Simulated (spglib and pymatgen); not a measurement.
```yaml
crystal:
  lattice:
    - [-5.15141, 5.15141, 5.99620]
    - [5.15141, -5.15141, 5.99620]
    - [5.15141, 5.15141, -5.99620]
  atoms:
    - { symbol: Na, position: [0.63554, 0.62500, 0.51054] }
    - { symbol: Na, position: [0.37500, 0.88554, 0.01054] }
    - { symbol: Na, position: [0.11446, 0.12500, 0.48946] }
    - { symbol: Na, position: [0.87500, 0.36446, 0.98946] }
    - { symbol: Na, position: [0.54728, 0.04728, 0.50000] }
    - { symbol: Na, position: [0.95272, 0.45272, 0.50000] }
    - { symbol: Na, position: [0.20272, 0.20272, 0.00000] }
    - { symbol: Na, position: [0.79728, 0.79728, 0.00000] }
    - { symbol: Se, position: [0.73260, 0.71789, 0.26987] }
    - { symbol: Se, position: [0.28211, 0.55198, 0.01471] }
    - { symbol: Se, position: [0.44802, 0.46273, 0.73013] }
    - { symbol: Se, position: [0.53727, 0.26740, 0.98529] }
    - { symbol: Se, position: [0.01740, 0.78727, 0.48529] }
    - { symbol: Se, position: [0.46789, 0.98260, 0.76987] }
    - { symbol: Se, position: [0.30198, 0.53211, 0.51471] }
    - { symbol: Se, position: [0.21273, 0.69802, 0.23013] }
    - { symbol: Se, position: [0.17554, 0.93152, 0.20590] }
    - { symbol: Se, position: [0.06848, 0.27438, 0.24402] }
    - { symbol: Se, position: [0.72562, 0.96964, 0.79410] }
    - { symbol: Se, position: [0.03036, 0.82446, 0.75598] }
    - { symbol: Se, position: [0.57446, 0.28036, 0.25598] }
    - { symbol: Se, position: [0.68152, 0.42554, 0.70590] }
    - { symbol: Se, position: [0.02438, 0.31848, 0.74402] }
    - { symbol: Se, position: [0.71964, 0.97562, 0.29410] }
```

**Question.** Convert this structure to an XYZ file.

**Answer.** 
```xyz
24
Lattice="-5.1514 5.1514 5.9962 5.1514 -5.1514 5.9962 5.1514 5.1514 -5.9962" Properties=species:S:1:pos:R:3 pbc="T T T"
Na     2.5757     2.6843     4.4972
Na     2.6843    -2.5757     7.4953
Na     2.5757     2.4671    -1.4991
Na     2.4671     7.7271     1.4991
Na     0.0000     5.1514     0.5670
Na     0.0000     5.1514     5.4292
Na     0.0000     0.0000     2.4311
Na     0.0000     0.0000     9.5613
Se     1.3144     1.4660     7.0792
Se     1.4660    -1.3144     4.9132
Se     3.8370     3.6854     1.0830
Se     3.6854     6.4658    -1.0830
Se     6.4658    -1.4660     1.9151
Se     6.6174     1.3144     4.0811
Se     3.8370     1.4660     1.9151
Se     3.6854    -1.3144     4.0811
Se     4.9550    -2.8337     5.4035
Se     2.3177     0.1964     0.5927
Se     5.3478     2.8337     5.4035
Se     7.9851    -0.1964     0.5927
Se    -0.1964     2.8337     3.5908
Se     2.3177     4.9550     2.4054
Se     5.3478     2.3177    -2.4054
Se     2.8337     0.1964     8.4016
```

Structure: Materials Project mp-15514, relaxed with DFT. (spglib and pymatgen; tolerance 0.01 Å.)
